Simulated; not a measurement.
Band structure of BaZnAsF (P1, 8 atoms in the cell).

```
CELL_PARAMETERS angstrom
      4.29923     0.00000     0.00000
      0.00000     4.29923     0.00000
      0.00000     0.00000     9.62169
ATOMIC_POSITIONS crystal
  Ba 0.99352 0.54208 0.82651
  Ba 0.51536 0.98073 0.17598
  Zn 0.51502 0.51860 0.48897
  Zn 0.00976 0.99121 0.50975
  As 0.01022 0.48265 0.34159
  As 0.45159 0.99239 0.65508
  F  0.48202 0.51143 0.99922
  F  0.02251 0.98091 0.00290
```

Level of theory: LDA (PW92), PAW files made with PBE (plane waves).

Settings: basis.ecutwfc = 30.9 Ry; kpoints.mp_grid.grid = 3 3 2; hamiltonian.xc = lda; hamiltonian.pseudopotentials = {kind: paw} (the program's default PAW files); scf.occupations.method = fermi_dirac; scf.occupations.width = 0.0007 Ry; kpoints.band_path.npoints = 8.

The starting cell comes from a database of computed structures (which also holds hypothetical and non-ambient phases and stackings), without a prior relaxation at this level. Its atoms were displaced at random from the sites of space group no. 129.

Predict the gap along the standard path and the places of the band edges.

The gap along the path is 0.28 eV, direct at Γ to within 0.01 eV. Another conduction valley lies within 0.1 eV, so the order of the valleys is not sure.

Levels in eV from the top of the valence band on the path, bands 41 to 48:
```json
[
 {"point": "Γ", "41": "-2.01", "42": "-0.64", "43": "-0.54", "44": "0.00", "45": "0.28", "46": "1.47", "47": "1.53", "48": "2.07"},
 {"point": "X", "41": "-1.23", "42": "-1.15", "43": "-0.98", "44": "-0.93", "45": "1.45", "46": "1.51", "47": "2.45", "48": "2.76"},
 {"point": "M", "41": "-2.59", "42": "-2.46", "43": "-2.28", "44": "-2.15", "45": "2.10", "46": "2.22", "47": "2.89", "48": "3.03"},
 {"point": "Z", "41": "-2.01", "42": "-0.91", "43": "-0.52", "44": "-0.02", "45": "0.32", "46": "1.52", "47": "1.60", "48": "2.19"},
 {"point": "R", "41": "-1.21", "42": "-1.12", "43": "-0.98", "44": "-0.89", "45": "1.51", "46": "1.56", "47": "2.43", "48": "2.64"},
 {"point": "A", "41": "-2.56", "42": "-2.45", "43": "-2.26", "44": "-2.16", "45": "2.14", "46": "2.34", "47": "2.88", "48": "3.13"}
]
```

Keys are those of the program.
